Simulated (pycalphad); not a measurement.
An equivalent pycalphad script:

```python
from pycalphad import Database, equilibrium, calculate, variables as v
import numpy as np
db = Database('COST507.tdb')
comps = ['ZN', 'CR', 'VA']
phases = ['BCC_A2', 'CRZN13', 'CRZN17', 'HCP_ZN', 'LIQUID']
eq = equilibrium(db, comps, phases, {v.X('CR'): 0.081, v.T: np.arange(1450, 349, -40), v.P: 101325, v.N: 1}, output=['HM', 'SM'])
```

Source of the numbers: pycalphad with the COST 507 light-alloy database (1999); pressure 1 atm. No gas phase is included, though pure Zn would boil below 1177 °C. The database dates from 1999; later assessments differ in places, in temperatures and in the compounds included. Amounts are mole fractions of atoms. Diffusion is slow at the low end, where real alloys seldom reach equilibrium.

Results at three of the temperatures:

```
T = 1410.00 K, P = 101325 Pa, N = 1 mol of atoms
G = -94959 J/mol, H = 43508 J/mol, S = 98.20 J/(mol K)  (SER reference)
chemical potentials (J/mol): Zn -97442, Cr -66787
phase             fraction      x(Zn)      x(Cr)
LIQUID              1.0000     0.9190     0.0810
```

```
T = 450.00 K, P = 101325 Pa, N = 1 mol of atoms
G = -19625 J/mol, H = 3248 J/mol, S = 50.83 J/(mol K)  (SER reference)
chemical potentials (J/mol): Zn -20349, Cr -11407
phase             fraction      x(Zn)      x(Cr)
CRZN13              0.9897     0.9286     0.0714
BCC_A2              0.0103   3.39e-05     1.0000
```

```
T = 410.00 K, P = 101325 Pa, N = 1 mol of atoms
G = -17640 J/mol, H = 2189 J/mol, S = 48.36 J/(mol K)  (SER reference)
chemical potentials (J/mol): Zn -18304, Cr -10106
phase             fraction      x(Zn)      x(Cr)
CRZN13              0.9897     0.9286     0.0714
BCC_A2              0.0103   3.08e-05     1.0000
```

Changes of the phase set, refined by bisection:

```json
[
 {"T (°C)": "994.6", "phases above": "liquid", "phases below": "bcc + liquid"},
 {"T (°C)": "489 ± 2", "phases above": "bcc + liquid", "phases below": "bcc + CRZN13"}
]
```

Database names, with the compositions (at.%) that they take in these runs: CRZN13: Zn 93 Cr 7. BCC_A2 is bcc.
